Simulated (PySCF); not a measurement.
Gas-phase reaction: 2 GaH₂Cl + Cl₂ → 2 GaHCl₂ + 2 H

Computed with PySCF (xtb for GFN2) and rigid-rotor harmonic-oscillator thermochemistry at 1 bar. † marks an energy on the PBE0/def2-TZVP geometry and frequencies; other levels use their own. MP2 and CCSD(T) freeze the core. Open shells (unrestricted): H (multiplicity 2); the rest are closed-shell singlets. GFN2 has no spin-polarisation term. B3LYP is the form with VWN-RPA correlation. Ga: all electrons, no relativistic terms. GaH₂Cl, GaHCl₂: computed as isolated molecules; such fragments, hydroxides, amides, oligomers or adducts are transient or little studied in the gas. MP2 isn't extrapolated to the basis-set limit. CCSD(T) isn't extrapolated to the basis-set limit.

B3LYP/def2-TZVP† gives ΔH°(298 K) = 61 kJ.

Question: What do MP2/def2-SVP†, CCSD(T)/def2-TZVPP†, GFN2-xTB give?

Answer: MP2/def2-SVP†: -51 kJ; CCSD(T)/def2-TZVPP†: 32 kJ; GFN2-xTB: 123 kJ. For scale, ΔH°(298 K) is 61 kJ at this level, 42 kJ at ωB97M-V/def2-TZVP†, and runs from -91 to 123 kJ over the 20 levels computed.
